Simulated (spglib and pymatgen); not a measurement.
Space group P2₁/c (No. 14); a = 6.444 Å, b = 7.017 Å, c = 8.198 Å, α = γ = 90.00°, β = 126.34°

```csv
atom,site,symmetry,x,y,z
Pr,4e,1,0.1816,0.1582,0.2818
P,4e,1,0.6906,0.1626,0.3034
O,4e,1,0.4150,0.2130,0.1260
O,4e,1,0.3333,0.6058,0.0273
O,4e,1,0.1936,0.5059,0.2506
O,4e,1,0.1180,0.8316,0.1193
```

Expand the sites to the full conventional cell.

24 atoms, in fractional coordinates:

```
atom       x       y       z
----  ------  ------  ------
Pr    0.1816  0.1582  0.2818
Pr    0.1816  0.3418  0.7818
Pr    0.8184  0.6582  0.2182
Pr    0.8184  0.8418  0.7182
P     0.3094  0.6626  0.1966
P     0.3094  0.8374  0.6966
P     0.6906  0.1626  0.3034
P     0.6906  0.3374  0.8034
O     0.4150  0.2130  0.1260
O     0.4150  0.2870  0.6260
O     0.5850  0.7130  0.3740
O     0.5850  0.7870  0.8740
O     0.3333  0.6058  0.0273
O     0.3333  0.8942  0.5273
O     0.6667  0.1058  0.4727
O     0.6667  0.3942  0.9727
O     0.1936  0.5059  0.2506
O     0.1936  0.9941  0.7506
O     0.8064  0.0059  0.2494
O     0.8064  0.4941  0.7494
O     0.1180  0.6684  0.6193
O     0.1180  0.8316  0.1193
O     0.8820  0.1684  0.8807
O     0.8820  0.3316  0.3807
```

Structure: Materials Project mp-4589, relaxed with DFT. Worked out with spglib and pymatgen to 0.01 Å.
